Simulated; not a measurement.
# armchair graphene nanoribbon (N = 6, H edges): bands by functional and under strain

Aim: is the armchair graphene nanoribbon (N = 6, H edges) a metal or a semiconductor?

Main program and level: unnamed code; DFT PBE, plane waves, PAW; relaxation of a wire's period, in the first sound run; inputs show where later runs differ.

Most raw output is cut from this account.

### Step 1. The structure

The cell holds 16 atoms: 12 C and 4 H. Its edges and angles: a = 15.002 Å, b = 7.000 Å, c = 4.260 Å, α = 90.0°, β = 90.0°, γ = 90.0°. Vacuum lies along a and b. The structure's axis is c.

### Step 2. Relaxation of atoms and period

Band widths follow the bond lengths, so the wire is relaxed first. The atoms and the third cell vector are free; the box across stays fixed as vacuum. A Fermi-Dirac smearing is set since the result may be a metal. The pressure printed is a third of the stress's trace over the whole box, vacuum included; only the stress along the axis is relaxed.

input.yaml reads:

```yaml
crystal:
  lattice:
    - [15.002, 0.0, 0.0]
    - [0.0, 7.0, 0.0]
    - [0.0, 0.0, 4.26]
  atoms:
    - { symbol: C, position: [0.295070469, 0.5, 0.0] }
    - { symbol: C, position: [0.459016086, 0.5, 0.0] }
    - { symbol: C, position: [0.622961703, 0.5, 0.0] }
    - { symbol: C, position: [0.295070469, 0.5, 0.333333333] }
    - { symbol: C, position: [0.459016086, 0.5, 0.333333333] }
    - { symbol: C, position: [0.622961703, 0.5, 0.333333333] }
    - { symbol: H, position: [0.766702755, 0.5, 0.374413146] }
    - { symbol: H, position: [0.233302226, 0.5, 0.458920188] }
    - { symbol: C, position: [0.377043278, 0.5, 0.5] }
    - { symbol: C, position: [0.540988895, 0.5, 0.5] }
    - { symbol: C, position: [0.704934512, 0.5, 0.5] }
    - { symbol: C, position: [0.377043278, 0.5, 0.833333333] }
    - { symbol: C, position: [0.540988895, 0.5, 0.833333333] }
    - { symbol: C, position: [0.704934512, 0.5, 0.833333333] }
    - { symbol: H, position: [0.233302226, 0.5, 0.874413146] }
    - { symbol: H, position: [0.766702755, 0.5, 0.958920188] }
kpoints:
  mp_grid: { grid: [1, 1, 19] }
scf:
  occupations: { method: fermi_dirac, width: 0.05 }
hamiltonian:
  xc: pbe
relax:
  cell: { fix: [a, b, alpha, beta, gamma] }
  max_steps: 60
```

Launch:

```console
> dft run input.yaml --threads 8 --pin off --max-ram 16384MiB --backend cpu --events-out ev --progress --plain --runs-dir out
```

Wall time 8.7 s (8 threads of Arm Neoverse V2, shared host); peak memory 1.2 GiB; 61 s of CPU time.

Step by step:

```tsv
step	energy less that of the first step (eV)	largest force component (eV/Å)	pressure (GPa)	volume (Å³)
1	0.0000	2.2187	0.41	447.36
2	-0.2095	0.5990	0.11	452.00
3	-0.2269	0.0816	0.07	452.64
4	-0.2271	0.0328	0.03	452.82
5	-0.2271	0.0034	0.03	452.80
6*	-0.2324	0.0028	0.05	452.80
```

Relaxation steps marked * repeat the geometry before them on a plane-wave basis chosen anew for their cell, so energy and pressure can jump there.

Forces are held to the 8 operations that the run works with; a distortion that breaks them can't arise in this run.

```tsv
cell as run	before	after	change
c (Å)	4.260	4.312	+1.2 %
```

The atoms that moved most (Å, along periodic axes as changes of fractional coordinates times the final cell, across vacuum about the mean position):

```tsv
atom	dx	dy	dz	length
H8	-0.006	0.000	-0.059	0.060
H16	0.006	0.000	-0.059	0.060
H15	-0.006	0.000	0.059	0.060
H7	0.006	0.000	0.059	0.060
C1	0.027	0.000	0.031	0.041
C11	-0.027	0.000	0.031	0.041
C4	0.027	0.000	-0.031	0.041
C14	-0.027	0.000	-0.031	0.041
```

Numbers from this step:

| Property | Result |
| --- | --- |
| cell length along the wire | 4.312 Å |

The cell's length comes to 4.312 Å with spin left out.

### Step 3. Bands of the perfect wire

This step: DFT PBE, plane waves, PAW; channels and complex bands of a perfect wire.

At the relaxed period the Bloch states of the perfect wire are found at each energy: those that move forward count the open channels, and those that decay describe how a disturbance dies away inside the wire itself. An energy step of 0.035 eV is under the 0.039 eV that the program asks for its thermal average at 300 K.

input.yaml reads:

```yaml
crystal:
  lattice:
    - [15.002, 0.0, 0.0]
    - [0.0, 7.0, 0.0]
    - [0.0, 0.0, 4.3118166752]
  atoms:
    - { symbol: C, position: [0.296865116, 0.5, 0.007077214] }
    - { symbol: C, position: [0.45861697, 0.5, 0.000435024] }
    - { symbol: C, position: [0.623195481, 0.5, 0.998311198] }
    - { symbol: C, position: [0.296865116, 0.5, 0.32625612] }
    - { symbol: C, position: [0.45861697, 0.5, 0.33289831] }
    - { symbol: C, position: [0.623195481, 0.5, 0.335022136] }
    - { symbol: H, position: [0.767085668, 0.5, 0.38817796] }
    - { symbol: H, position: [0.232914332, 0.5, 0.445155373] }
    - { symbol: C, position: [0.376804519, 0.5, 0.498311198] }
    - { symbol: C, position: [0.54138303, 0.5, 0.500435024] }
    - { symbol: C, position: [0.703134884, 0.5, 0.507077214] }
    - { symbol: C, position: [0.376804519, 0.5, 0.835022136] }
    - { symbol: C, position: [0.54138303, 0.5, 0.83289831] }
    - { symbol: C, position: [0.703134884, 0.5, 0.82625612] }
    - { symbol: H, position: [0.232914332, 0.5, 0.88817796] }
    - { symbol: H, position: [0.767085668, 0.5, 0.945155373] }
kpoints:
  mp_grid: { grid: [1, 1, 19] }
  band_path: { path: ["Γ", Z], npoints: 50 }
scf:
  occupations: { method: fermi_dirac, width: 0.05 }
hamiltonian:
  xc: pbe
output:
  transmission:
    e_range: [-2, 2]
    de: 0.035
    kmesh: [1, 1]
    reduced_basis: true
    leads: [[0, 0]]
  dos: { e_range: [-5, 4] }
  write_potential: true
  write_density: true
  volumetric_format: npy
  elf: true
```

The job ended after 3.5 min (8 threads; peak memory 2.3 GiB; 19 min of CPU time).

This step gave:

* channels at the energy nearest the Fermi level, one spin: 0
* conductance of the lead as this run defines it: 9.01e-10 G₀
* slowest decay in the lead at the energy nearest the Fermi level: 0.0856 Å⁻¹
* band gap: 1.112 eV

The open channels of the lead, one spin by energy, zero at the Fermi level:

```tsv
energy (eV)	open channels of the lead, one spin
-2.000	3
-1.790	2
-1.615	2
-1.405	1
-1.195	1
-0.985	1
-0.810	1
-0.600	1
-0.390	0
-0.215	0
-0.005	0
0.205	0
0.415	0
0.590	1
0.800	1
1.010	1
1.185	1
1.395	1
1.605	2
1.815	3
```

The slowest values at each energy, most degenerate partners merged, listed up to 1.5 1/Å. Im kz of the slowest decaying states against energy, zero at the Fermi level:

```tsv
energy (eV)	decay 1 (Å⁻¹)	decay 2 (Å⁻¹)	decay 3 (Å⁻¹)	decay 4 (Å⁻¹)
-2.000	0.411	0.420	0.495	0.540
-1.790	0.0726	0.432	0.435	0.504
-1.615	0.112	0.445	0.448	0.510
-1.405	0.148	0.371	0.457	0.464
-1.195	0.169	0.467	0.478	0.484
-0.985	0.184	0.476	0.490	0.502
-0.810	0.192	0.483	0.499	0.509
-0.600	0.200	0.490	0.508	0.511
-0.390	0.0613	0.203	0.496	0.509
-0.215	0.0791	0.204	0.500	0.503
-0.005	0.0856	0.202	0.492	0.505
0.205	0.0796	0.198	0.478	0.508
0.415	0.0570	0.190	0.459	0.511
0.590	0.181	0.439	0.512	0.535
0.800	0.166	0.410	0.513	0.536
1.010	0.147	0.373	0.514	0.535
1.185	0.125	0.334	0.513	0.534
1.395	0.0872	0.268	0.512	0.530
1.605	0.131	0.512	0.525	0.535
1.815	0.212	0.512	0.515	0.516
```

The electronic bands at the labelled points (eV, zero at the Fermi level):

```tsv
point	band 23	band 24	band 25	band 26	band 27	band 28	band 29	band 30
Γ	-3.35	-1.89	-1.59	-0.56	0.56	1.57	1.72	2.71
halfway	-3.58	-3.43	-2.35	-1.87	1.67	2.36	3.19	3.52
Z	-4.22	-4.22	-2.71	-2.71	2.29	2.29	4.45	4.45
```

Valence density in the ca plane at fractional y = 0.500, with atoms of C and H within 0.2 Å of it. It is the smooth field of the valence electrons, not physical close to the nuclei.

Ten even steps from '0' (0.0 e/Å³) to '9' (1.9 e/Å³), each cell a mean:
```
00000000000000
00000000000000
00000000000000
00000000000000
00000110000011
41002773211368
31002699878897
42123798777898
98778984211379
86567985212479
42113799878898
52124798656798
98889984111369
86567995322479
42113799878898
53235898655799
99999973111269
76557983100269
21011463100255
00000000000000
00000000000000
00000000000000
00000000000000
00000000000000
```
Columns run along c (4.3 Å), rows up along a (15.0 Å). Atoms in or near the plane, at fractional coordinates: C at (0.01, 0.30), C at (0.00, 0.46), C at (0.00, 0.62), C at (0.33, 0.30), C at (0.33, 0.46), C at (0.34, 0.62), H at (0.39, 0.77), H at (0.45, 0.23), C at (0.50, 0.38), C at (0.50, 0.54), C at (0.51, 0.70), C at (0.84, 0.38), C at (0.83, 0.54), C at (0.83, 0.70) and more.

Electrostatic potential energy in the ca plane at fractional y = 0.500, with atoms of C and H within 0.2 Å of it. With pseudopotentials it is smooth inside the atoms' cores, unlike the true potential.

Ten even steps from '_' (-69 eV) to '@' (2 eV), each cell a mean:
```
@@@@@@@@@@@@@@@@@@@@@@@@@@@@
@@@@@@@@@@@@@@@@@@@@@@@@@@@@
@@@@@@@@@@@@@@@@@@@@@@@@@@@@
@@@@@@@@@@@@@@@@@@@@@@@@@@@@
@@@@@@@@@@%%@@@@@@@@@@@@@@%%
**@@@@@@##==++%%@@@@@@%%**--
%%@@@@@@@@**--..--**==..::++
%%%%@@@@%%**--..==##++::::++
__--##++....==%%%%@@@@%%++::
::++##**----++##%%@@%%%%**--
%%@@@@@@%%**::__--##==....==
##%%@@%%%%**--::++##**----++
__--**==__..==%%@@@@@@%%**..
--++##**----++##%%@@%%##**--
%%@@@@@@%%++..__--##==____==
##%%%%%%##**==--++%%**----++
__::**--____==%%@@@@@@%%**..
==++##**====++%%@@@@@@%%**==
@@@@@@@@@@##==##@@@@@@%%==++
@@@@@@@@@@@@@@@@@@@@@@@@@@@@
@@@@@@@@@@@@@@@@@@@@@@@@@@@@
@@@@@@@@@@@@@@@@@@@@@@@@@@@@
@@@@@@@@@@@@@@@@@@@@@@@@@@@@
@@@@@@@@@@@@@@@@@@@@@@@@@@@@
```
Columns run along c (4.3 Å; values clipped at the 3rd and 97th percentile), rows up along a (15.0 Å). Atoms in or near the plane, at fractional coordinates: C at (0.01, 0.30), C at (0.00, 0.46), C at (0.00, 0.62), C at (0.33, 0.30), C at (0.33, 0.46), C at (0.34, 0.62), H at (0.39, 0.77), H at (0.45, 0.23), C at (0.50, 0.38), C at (0.50, 0.54), C at (0.51, 0.70), C at (0.84, 0.38), C at (0.83, 0.54), C at (0.83, 0.70) and more.

ELF in the ca plane at fractional y = 0.500, with atoms of C and H within 0.2 Å of it. It is the smooth field of the valence electrons, not physical close to the nuclei.

Ten even steps from '_' (0.00 × 1e-1) to '@' (9.97 × 1e-1), each cell a mean:
```
____________________________
____________________________
____________________________
==..____--****::______..++**
@@==__::%%@@@@##::__..**@@@@
@@**__==@@@@@@%%==::--##@@@@
##--__::**##**--++%%**--++##
**--::--++##**==++##**--++##
--++%%##--==##++--..::++##++
==++##**==**##**--::--++##**
++::..::==**++::++%%##--==**
**--::--++%%##==++##**==**%%
::++%%##--==**++::....==**++
==++##**==**%%**--::--++%%##
++::....==**==::++%%##----**
**==----++%%##++++##**++**%%
::++%%**::--**++::....==**++
**++****++%%@@%%==__::##@@%%
%%==..::##@@@@@@**__==@@@@@@
**..____==%%@@%%--__..##@@@@
..________--==::______..----
____________________________
____________________________
____________________________
```
Columns run along c (4.3 Å), rows up along a (15.0 Å). Atoms in or near the plane, at fractional coordinates: C at (0.01, 0.30), C at (0.00, 0.46), C at (0.00, 0.62), C at (0.33, 0.30), C at (0.33, 0.46), C at (0.34, 0.62), H at (0.39, 0.77), H at (0.45, 0.23), C at (0.50, 0.38), C at (0.50, 0.54), C at (0.51, 0.70), C at (0.84, 0.38), C at (0.83, 0.54), C at (0.83, 0.70) and more.

By hand: a barrier of this wire, of length L, would pass T ∝ exp(−2κL) at this energy; with κ = 0.0856 Å⁻¹ one decade takes ln 10 / (2κ) = 13.4 Å.

At the computed energy nearest the Fermi level there are 0 channels a spin, and the thermal average gives 9.0e-10 G₀; the gap is 1.11 eV.

### Step 4. Another level of theory, level LDA, cutoff 420 eV

This step: DFT LDA, plane waves, PAW; bands of a perfect wire at the PBE geometry.

The atoms stay at the PBE geometry and the functional changes. At fixed atoms LDA and the gradient-corrected functionals usually give like bands; this run checks that. Against the first PBE run of this kind, the mesh along the wire has 14 points against 19.

Edit input.yaml of step 3 so:

```diff
@@ -23,3 +23,3 @@
 kpoints:
-  mp_grid: { grid: [1, 1, 19] }
+  mp_grid: { grid: [1, 1, 14] }
   band_path: { path: ["Γ", Z], npoints: 50 }
@@ -28,14 +28,2 @@
 hamiltonian:
-  xc: pbe
-output:
-  transmission:
-    e_range: [-2, 2]
-    de: 0.035
-    kmesh: [1, 1]
-    reduced_basis: true
-    leads: [[0, 0]]
-  dos: { e_range: [-5, 4] }
-  write_potential: true
-  write_density: true
-  volumetric_format: npy
-  elf: true
+  xc: lda
```

The job ended after 5.6 s (8 threads; peak memory 1.2 GiB; 41 s of CPU time).

Numbers from this step:

```yaml
band_gap: 1.099 eV
```

The electronic bands at the labelled points (eV, zero at the Fermi level):

```tsv
point	band 23	band 24	band 25	band 26	band 27	band 28	band 29	band 30
Γ	-3.27	-1.88	-1.59	-0.55	0.55	1.54	1.71	2.94
halfway	-3.58	-3.44	-2.35	-1.87	1.63	2.35	3.42	3.49
Z	-4.23	-4.23	-2.71	-2.71	2.25	2.25	4.42	4.42
```

The gap is 1.10 eV, against 1.11 eV under PBE at the relaxed period.

### Step 5. Another level of theory, level PBEsol, cutoff 420 eV

This step: DFT PBEsol, plane waves, PAW; bands of a perfect wire at the PBE geometry.

Edit input.yaml of step 4 so:

```diff
@@ -28,2 +28,2 @@
 hamiltonian:
-  xc: lda
+  xc: pbesol
```

The job ended after 5.6 s (8 threads; peak memory 1.2 GiB).

Electronic bands along the path, in eV, zero at the Fermi level:

```tsv
point	band 23	band 24	band 25	band 26	band 27	band 28	band 29	band 30
Γ	-3.28	-1.89	-1.60	-0.55	0.55	1.56	1.72	2.81
halfway	-3.59	-3.45	-2.35	-1.87	1.66	2.36	3.30	3.52
Z	-4.24	-4.24	-2.72	-2.72	2.28	2.28	4.46	4.46
```

The gap is 1.11 eV, against 1.11 eV under PBE at the relaxed period.

### Step 6. Another level of theory, level r2SCAN, cutoff 500 eV

This step: DFT r2SCAN, plane waves, PAW; bands of a perfect wire at the PBE geometry.

The atoms stay at the PBE geometry and the functional changes. r2SCAN also reads the kinetic-energy density; it often gives larger moments and wider gaps than PBE, at a higher cost. Against the first PBE run of this kind, the cutoff is 500 eV against 420 and the mesh along the wire has 14 points against 19.

Edit input.yaml of step 5 so:

```diff
@@ -28,2 +28,2 @@
 hamiltonian:
-  xc: pbesol
+  xc: r2scan
```

Elapsed: 11 s, on 8 threads; peak memory 2.1 GiB.

Electronic bands along the path, in eV, zero at the Fermi level:

```tsv
point	band 23	band 24	band 25	band 26	band 27	band 28	band 29	band 30
Γ	-3.60	-2.02	-1.70	-0.60	0.60	1.69	1.83	3.21
halfway	-3.81	-3.65	-2.50	-2.00	1.78	2.53	3.71	3.76
Z	-4.49	-4.49	-2.90	-2.90	2.46	2.46	4.78	4.78
```

The gap is 1.20 eV, against 1.11 eV under PBE at the relaxed period.

### Step 7. Levels at the same atoms, level HSE06, cutoff 420 eV

This step: DFT HSE06, plane waves, PAW; levels of a perfect wire at the PBE geometry.

The atoms stay at the PBE geometry and the functional changes. HSE06 mixes in a quarter of short-range exact exchange, which removes part of the self-interaction that closes gaps; it is dear, so the mesh is thinner and no path is run. Against the first PBE run of this kind, the mesh along the wire has 7 points against 19.

Edit input.yaml of step 6 so:

```diff
@@ -23,4 +23,3 @@
 kpoints:
-  mp_grid: { grid: [1, 1, 14] }
-  band_path: { path: ["Γ", Z], npoints: 50 }
+  mp_grid: { grid: [1, 1, 7] }
 scf:
@@ -28,2 +27,2 @@
 hamiltonian:
-  xc: r2scan
+  xc: hse06
```

Wall time 13 s (8 threads); peak memory 3.5 GiB; 87 s of CPU time.

The gap is 1.51 eV, against 1.11 eV under PBE at the relaxed period.

### Step 8. The series together

Times are for 8 threads of Arm Neoverse V2, shared host. The runs compared:

```tsv
no.	level	band gap (eV)	time	memory (GiB)
1	LDA	1.099	5.6 s	1.2
2	PBEsol	1.109	5.6 s	1.2
3	r2SCAN	1.199	11 s	2.1
4	HSE06	1.510	13 s	3.5
```

### Step 9. At a strained period, period over the relaxed period 0.94, k-mesh 1×1×15

This step: DFT PBE, plane waves, PAW; relaxation at a fixed period.

The period is set to 0.94 times the relaxed one and the atoms relax within it: strain changes bond lengths and angles, which shifts the bands against each other. Against the first PBE run of this kind, the mesh along the wire has 15 points against 19.

The cell differs from the one that the last finished run ended in (c 4.312 → 4.053 Å).

Edit input.yaml of step 7 so:

```diff
@@ -4,3 +4,3 @@
     - [0.0, 7.0, 0.0]
-    - [0.0, 0.0, 4.3118166752]
+    - [0.0, 0.0, 4.0531076747]
   atoms:
@@ -23,3 +23,4 @@
 kpoints:
-  mp_grid: { grid: [1, 1, 7] }
+  mp_grid: { grid: [1, 1, 15] }
+  band_path: { path: ["Γ", Z], npoints: 50 }
 scf:
@@ -27,2 +28,7 @@
 hamiltonian:
-  xc: hse06
+  xc: pbe
+relax:
+  max_steps: 40
+  f_tol: 0.02
+output:
+  stress: true
```

Run time: 8.5 s. Hardware: 8 threads; peak memory 1.2 GiB; 62 s of CPU time.

The steps of the relaxation:

```tsv
step	energy less that of the first step (eV)	largest force component (eV/Å)
1	0.0000	2.8596
2	-0.2684	0.6751
3	-0.3002	0.1585
4	-0.3012	0.0220
5	-0.3012	0.0012
```

Forces are held to the 8 operations that the run works with; a distortion that breaks them can't arise in this run.

The atoms that moved most (Å):

```tsv
atom	dx	dy	dz	length
H16	0.036	0.000	0.068	0.077
H8	-0.036	0.000	0.068	0.077
H7	0.036	0.000	-0.068	0.077
H15	-0.036	0.000	-0.068	0.077
C1	-0.051	0.000	-0.024	0.056
C11	0.051	0.000	-0.024	0.056
C4	-0.051	0.000	0.024	0.056
C14	0.051	0.000	0.024	0.056
```

The relaxed structure:

```cif
data_structure
_symmetry_space_group_name_H-M 'P 1'
_symmetry_Int_Tables_number 1
_cell_length_a 15.0020
_cell_length_b 7.0000
_cell_length_c 4.0531
_cell_angle_alpha 90.000
_cell_angle_beta 90.000
_cell_angle_gamma 90.000
_cell_volume 425.63
loop_
_atom_site_label
_atom_site_type_symbol
_atom_site_fract_x
_atom_site_fract_y
_atom_site_fract_z
_atom_site_occupancy
C1 C 0.29347 0.50000 0.00114 1
C2 C 0.45816 0.50000 0.99765 1
C3 C 0.62459 0.50000 0.99587 1
C4 C 0.29347 0.50000 0.33219 1
C5 C 0.45816 0.50000 0.33569 1
C6 C 0.62459 0.50000 0.33746 1
H7 H 0.76946 0.50000 0.37135 1
H8 H 0.23054 0.50000 0.46198 1
C9 C 0.37541 0.50000 0.49587 1
C10 C 0.54184 0.50000 0.49765 1
C11 C 0.70653 0.50000 0.50114 1
C12 C 0.37541 0.50000 0.83746 1
C13 C 0.54184 0.50000 0.83569 1
C14 C 0.70653 0.50000 0.83219 1
H15 H 0.23054 0.50000 0.87135 1
H16 H 0.76946 0.50000 0.96198 1
```

This step gave:

```
energy at zero smearing : -3073.3601 eV
band gap                : 0.5223 eV
```

The electronic bands at the labelled points (eV, zero at the Fermi level):

```tsv
point	band 23	band 24	band 25	band 26	band 27	band 28	band 29	band 30
Γ	-3.43	-2.09	-1.58	-0.26	0.26	1.59	1.95	2.37
halfway	-4.01	-3.46	-2.46	-2.27	1.61	2.28	2.92	3.51
Z	-4.55	-4.55	-3.10	-3.10	2.07	2.07	4.36	4.36
```

The gap is 0.522 eV, against 1.11 eV under PBE at the relaxed period.

(Part 1 of 2 ends here.)

[Logs are printed without paths, hosts, clocks, repeated set-up lines and the standing remarks that a program may print on its own settings, such as how far it seeks lower states.]

[Hosts, paths, dates, database ids (printed as entryN), source tags and the programs' standing remarks are cut or masked in the printed files.]
